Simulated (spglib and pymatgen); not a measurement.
Ca2Ni7 structure problem

A powder of Ca$_{2}$Ni$_{7}$ is trigonal.

Simulated powder pattern, Cu Kα, λ = 1.54184 Å (kinematic, ideal powder, no thermal factors, no anomalous dispersion; the 18 strongest lines at most, above 1 %, up to 2θ = 90°):

```csv
2θ (°),I/Imax (%)
20.71,41
32.45,6.8
34.47,8.6
36.01,18
41.90,25
42.14,9.9
42.77,100
43.77,6.2
45.54,29
45.58,8.1
46.68,36
48.00,11
49.25,23
65.70,7.0
69.39,21
76.36,22
82.25,7.4
88.84,6.5
```

Index the lines and give the lattice centring and cell parameters.

Centring R, a = 4.9885 Å, b = 4.9885 Å, c = 35.8526 Å, α = 90.00°, β = 90.00°, γ = 120.00°. Lines: 20.71° (1 0 -1 1), 32.45° (1 0 -1 10), 34.47° (0 1 -1 11), 36.01° (1 1 -2 0), 41.90° (0 2 -2 1), 42.14° (2 0 -2 2), 42.77° (1 1 -2 9), 43.77° (2 0 -2 5), 45.54° (0 0 0 18), 45.58° (0 2 -2 7), 46.68° (2 0 -2 8), 48.00° (0 1 -1 17), 49.25° (0 2 -2 10), 65.70° (0 2 -2 19), 69.39° (0 3 -3 9)+(3 0 -3 9), 76.36° (2 2 -4 0), 82.25° (1 1 -2 27), 88.84° (0 2 -2 28). The structure behind the pattern has space group R-3m, hexagonal axes (No. 166); the lines alone need not fix it.

The structure is the DFT-relaxed one (GGA, GGA+U or r2SCAN) of Materials Project entry mp-1105997. Analysis: spglib and pymatgen, 0.01 Å.
